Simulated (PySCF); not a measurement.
Al(F)2(NMe2) (C2H6AlF2N), SMILES C[N](C)[Al]([F])[F].

Geometry: B3LYP-D3(BJ)/def2-SVP. The structure was generated by enumeration; whether it is a known compound was not checked. Other conformers were not sampled.

All values below come from B3LYP-D3(BJ)/def2-SVP run with PySCF.

Frequencies are harmonic and unscaled.

Problem. Estimate the vibrational spectrum. (The exact figures need the calculation; the answer reports its results.)

Solution. 
```
mode  ν (cm⁻¹)  IR (km/mol)  Raman (Å⁴/amu)  depolarisation   moving atoms (share of kinetic energy)
----  --------  -----------  --------------  --------------  ---------------------------------------
1           80          0.0             0.1            0.75                   F 41 %, C 39 %, H 20 %
2          108          2.1             0.2            0.75                   F 47 %, C 30 %, H 16 %
3          169          0.6             0.3            0.75                   H 49 %, N 29 %, F 11 %
4          222         34.6             0.5            0.75                           F 72 %, C 15 %
5          243          0.0             0.4            0.75                                   H 98 %
6          248         23.5             2.6            0.75                  H 46 %, Al 38 %, F 12 %
7          294          9.0             1.2            0.75  C 30 %, F 27 %, N 19 %, Al 13 %, H 12 %
8          319         69.9             3.4            0.75                  N 38 %, H 28 %, Al 25 %
9          353          9.6             1.6            0.33          C 35 %, H 31 %, Al 18 %, F 14 %
10         602          0.5            13.3            0.05           F 36 %, C 31 %, H 15 %, N 13 %
11         841         87.2             0.1            0.09                  F 43 %, Al 39 %, C 13 %
12         958        120.9             0.3            0.75                          Al 53 %, F 47 %
13        1032        136.7             9.3            0.53                   H 39 %, C 32 %, N 21 %
14        1089          5.0             2.9            0.75                           H 71 %, C 25 %
15        1114          0.0             2.6            0.75                           H 81 %, C 19 %
16        1169          0.7             1.0            0.75                   H 69 %, C 19 %, N 11 %
17        1224         87.9             0.7            0.75                   N 57 %, C 31 %, H 11 %
18        1321         55.3            13.9            0.20                   N 41 %, H 35 %, C 21 %
19        1435          3.7            14.6            0.75                           H 87 %, C 12 %
20        1456          0.0            37.1            0.75                                   H 97 %
21        1461         10.0            10.6            0.75                           H 83 %, C 17 %
22        1463          9.7             0.1            0.75                                   H 97 %
23        1481         19.6             3.8            0.75                                   H 96 %
24        1503          3.1            26.7            0.73                                   H 94 %
25        2964         54.2            20.9            0.75                                   H 97 %
26        2970        113.9           288.5            0.01                                   H 97 %
27        3013        100.4           233.6            0.75                            H 91 %, C 9 %
28        3020          0.0            27.3            0.75                           H 90 %, C 10 %
29        3107         16.9            77.4            0.59                            H 91 %, C 9 %
30        3107         13.5            47.8            0.75                            H 91 %, C 9 %
```
